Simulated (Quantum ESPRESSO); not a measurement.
Field gradients of CaTlF3 from PBE PAW (JTH datasets; density from pw.x of a modified build of Quantum ESPRESSO, gradients reconstructed from it by a script), 22.5 Ha, k-mesh 5×5×5 through Γ:

```xyz
10
Lattice="3.1492 1.8182 5.0913 -3.1492 1.8182 5.0913 0.0000 -3.6364 5.0913" Properties=species:S:1:pos:R:3 pbc="T T T"
Ca     0.0000     0.0000    15.1519
Ca     0.0000     0.0000     7.5150
Tl     0.0000     0.0000    11.1754
Tl     0.0000     0.0000     3.5385
F      1.4576     1.2492     6.3528
F     -1.8107     0.6378     6.3528
F      0.3530    -1.8870     6.3528
F     -0.3530     1.7494     8.8985
F      1.6916    -0.5690     8.8985
F     -1.3385    -1.1804     8.8985
```
The geometry is a computed Materials Project entry, not a measured one. It is CaTlF3 in R3c; whether this form has been observed was not checked. Stability against distortions was not tested.

Vzz is the sum of three terms, each taken along its main axis: the smooth valence density, the ions (nucleus and frozen core) with the augmentation charges of all other spheres, and the all-electron minus smooth density in the atom's own sphere. The split hangs on the datasets.  Cores are frozen. Against all-electron runs on small test molecules, this scheme's |Vzz| missed by −6 to +4 % (−29 % in KF) on F. Ca, Tl had no test against all-electron runs. Spin–orbit coupling is left out, a limit on Tl.

| site | smooth valence density | ions and other spheres | own sphere | Vzz (a.u.) |
|---|---|---|---|---|
| Ca (atoms 1, 2) | 0.013 | -0.012 | ? | ? |
| Tl (atoms 3, 4) | 0.009 | -0.008 | ? | ? |
| F (atoms 5, 6, 7, 8, 9, 10) | 0.189 | -0.202 | ? | ? |

Problem. What belongs in the gaps?

Solution. 
- Ca (atoms 1, 2), own sphere: 0.055
- Ca (atoms 1, 2), Vzz (a.u.): 0.056
- Tl (atoms 3, 4), own sphere: 0.154
- Tl (atoms 3, 4), Vzz (a.u.): 0.155
- F (atoms 5, 6, 7, 8, 9, 10), own sphere: -0.041
- F (atoms 5, 6, 7, 8, 9, 10), Vzz (a.u.): -0.054
